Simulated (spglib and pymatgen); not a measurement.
```yaml
crystal:
  lattice:
    - [3.68380, 0.00000, 0.00000]
    - [0.00000, 3.68380, 0.00000]
    - [0.00000, 0.00000, 25.52371]
  atoms:
    - { symbol: Cu, position: [0.00000, 0.50000, 0.14290] }
    - { symbol: Cu, position: [0.00000, 0.50000, 0.85710] }
    - { symbol: Cu, position: [0.50000, 0.00000, 0.14290] }
    - { symbol: Cu, position: [0.50000, 0.00000, 0.85710] }
    - { symbol: Cu, position: [0.00000, 0.00000, 0.92870] }
    - { symbol: Cu, position: [0.00000, 0.00000, 0.07130] }
    - { symbol: Cu, position: [0.50000, 0.50000, 0.64320] }
    - { symbol: Cu, position: [0.50000, 0.50000, 0.35680] }
    - { symbol: Cu, position: [0.00000, 0.00000, 0.78570] }
    - { symbol: Cu, position: [0.00000, 0.00000, 0.21430] }
    - { symbol: Cu, position: [0.00000, 0.50000, 0.28560] }
    - { symbol: Cu, position: [0.00000, 0.50000, 0.71440] }
    - { symbol: Cu, position: [0.50000, 0.00000, 0.28560] }
    - { symbol: Cu, position: [0.50000, 0.00000, 0.71440] }
    - { symbol: Cu, position: [0.00000, 0.50000, 0.57160] }
    - { symbol: Cu, position: [0.00000, 0.50000, 0.42840] }
    - { symbol: Cu, position: [0.50000, 0.00000, 0.57160] }
    - { symbol: Cu, position: [0.50000, 0.00000, 0.42840] }
    - { symbol: Cu, position: [0.50000, 0.50000, 0.50000] }
    - { symbol: Cu, position: [0.50000, 0.00000, 0.00000] }
    - { symbol: Cu, position: [0.00000, 0.50000, 0.00000] }
    - { symbol: Pd, position: [0.00000, 0.00000, 0.35680] }
    - { symbol: Pd, position: [0.00000, 0.00000, 0.64320] }
    - { symbol: Pd, position: [0.50000, 0.50000, 0.92840] }
    - { symbol: Pd, position: [0.50000, 0.50000, 0.07160] }
    - { symbol: Pd, position: [0.50000, 0.50000, 0.78550] }
    - { symbol: Pd, position: [0.50000, 0.50000, 0.21450] }
    - { symbol: Pd, position: [0.00000, 0.00000, 0.50000] }
```

Task: Give it as an XYZ file.

Result: 
```xyz
28
Lattice="3.6838 0.0000 0.0000 0.0000 3.6838 0.0000 0.0000 0.0000 25.5237" Properties=species:S:1:pos:R:3 pbc="T T T"
Cu     0.0000     1.8419     3.6473
Cu     0.0000     1.8419    21.8764
Cu     1.8419     0.0000     3.6473
Cu     1.8419     0.0000    21.8764
Cu     0.0000     0.0000    23.7039
Cu     0.0000     0.0000     1.8198
Cu     1.8419     1.8419    16.4169
Cu     1.8419     1.8419     9.1069
Cu     0.0000     0.0000    20.0540
Cu     0.0000     0.0000     5.4697
Cu     0.0000     1.8419     7.2896
Cu     0.0000     1.8419    18.2341
Cu     1.8419     0.0000     7.2896
Cu     1.8419     0.0000    18.2341
Cu     0.0000     1.8419    14.5894
Cu     0.0000     1.8419    10.9344
Cu     1.8419     0.0000    14.5894
Cu     1.8419     0.0000    10.9344
Cu     1.8419     1.8419    12.7619
Cu     1.8419     0.0000     0.0000
Cu     0.0000     1.8419     0.0000
Pd     0.0000     0.0000     9.1069
Pd     0.0000     0.0000    16.4169
Pd     1.8419     1.8419    23.6962
Pd     1.8419     1.8419     1.8275
Pd     1.8419     1.8419    20.0489
Pd     1.8419     1.8419     5.4748
Pd     0.0000     0.0000    12.7619
```

The structure is the DFT-relaxed one (GGA, GGA+U or r2SCAN) of Materials Project entry mp-672265. Worked out with spglib and pymatgen to 0.01 Å.
